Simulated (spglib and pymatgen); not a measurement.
A powder of RbGe is tetragonal.

Simulated powder pattern, Cu Kα, λ = 1.54184 Å (kinematic, ideal powder, no thermal factors, no anomalous dispersion; the 18 strongest lines at most, above 1 %, up to 2θ = 90°):

```json
[
 {"2θ (°)": "14.95", "I/Imax (%)": "36"},
 {"2θ (°)": "23.21", "I/Imax (%)": "30"},
 {"2θ (°)": "25.43", "I/Imax (%)": "31"},
 {"2θ (°)": "27.24", "I/Imax (%)": "16"},
 {"2θ (°)": "29.41", "I/Imax (%)": "100"},
 {"2θ (°)": "30.61", "I/Imax (%)": "91"},
 {"2θ (°)": "31.85", "I/Imax (%)": "17"},
 {"2θ (°)": "32.23", "I/Imax (%)": "24"},
 {"2θ (°)": "32.65", "I/Imax (%)": "15"},
 {"2θ (°)": "33.76", "I/Imax (%)": "33"},
 {"2θ (°)": "38.04", "I/Imax (%)": "19"},
 {"2θ (°)": "38.40", "I/Imax (%)": "23"},
 {"2θ (°)": "48.08", "I/Imax (%)": "18"},
 {"2θ (°)": "50.69", "I/Imax (%)": "18"},
 {"2θ (°)": "51.97", "I/Imax (%)": "16"},
 {"2θ (°)": "52.35", "I/Imax (%)": "14"},
 {"2θ (°)": "55.73", "I/Imax (%)": "20"},
 {"2θ (°)": "57.17", "I/Imax (%)": "21"}
]
```

Q: Index the lines and give the lattice centring and cell parameters.

A: Centring I, a = 11.110 Å, b = 11.110 Å, c = 18.055 Å, α = 90.00°, β = 90.00°, γ = 90.00°. Lines: 14.95° (112), 23.21° (213), 25.43° (204), 27.24° (312), 29.41° (321), 30.61° (215), 31.85° (116), 32.23° (400), 32.65° (323), 33.76° (402), 38.04° (404), 38.40° (325), 48.08° (435), 50.69° (444), 51.97° (1 1 10), 52.35° (613), 55.73° (631), 57.17° (527). The structure behind the pattern has space group I4₁/acd, origin choice 1 (No. 142); the lines alone need not fix it.

Coordinates from mp-1199056 of the Materials Project (computed, not measured). Worked out with spglib and pymatgen to 0.01 Å.
